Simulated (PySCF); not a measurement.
Gas-phase reaction: 3 (CH₃)₃SiF + 3 CH₂CHF ⇌ 3 SiH₂F₂ + 5 C₃H₆ (cyclic)

Computed with PySCF and rigid-rotor harmonic-oscillator thermochemistry at 1 bar. † marks an energy on the PBE0/def2-TZVP geometry and frequencies; other levels use their own. CCSD(T) freezes the core. 6-31G* has spherical d functions here. All species are closed-shell singlets. B3LYP is the form with VWN-RPA correlation. CCSD(T) isn't extrapolated to the basis-set limit. The harmonic model lacks anharmonicity and excited electronic states, which grow with temperature; levels with a mode under 35 cm⁻¹ are left out. Internal rotation in (CH₃)₃SiF is treated as a harmonic vibration of one conformer, which makes the entropy rough.

```json
[
 {"level": "B3LYP/6-31G*", "ΔE electronic, kJ": "119", "ΔH°(298 K), kJ": "111", "ΔS°(298 K), J/K": "158", "ΔG°(1800 K), kJ": "-71"},
 {"level": "CCSD(T)/def2-SVP†", "ΔE electronic, kJ": "67", "ΔH°(298 K), kJ": "64", "ΔS°(298 K), J/K": "157", "ΔG°(1800 K), kJ": "-111"},
 {"level": "HF/def2-TZVP†", "ΔE electronic, kJ": "31", "ΔH°(298 K), kJ": "28", "ΔS°(298 K), J/K": "157", "ΔG°(1800 K), kJ": "-147"},
 {"level": "PBE/def2-TZVP†", "ΔE electronic, kJ": "103", "ΔH°(298 K), kJ": "100", "ΔS°(298 K), J/K": "157", "ΔG°(1800 K), kJ": "-76"},
 {"level": "PBE0/def2-TZVP", "ΔE electronic, kJ": "70", "ΔH°(298 K), kJ": "67", "ΔS°(298 K), J/K": "157", "ΔG°(1800 K), kJ": "-108"},
 {"level": "ωB97M-V/def2-TZVP†", "ΔE electronic, kJ": "105", "ΔH°(298 K), kJ": "101", "ΔS°(298 K), J/K": "157", "ΔG°(1800 K), kJ": "-74"}
]
```
ΔH° is lowest at HF/def2-TZVP† and highest at B3LYP/6-31G*. No reference value is set beside these.
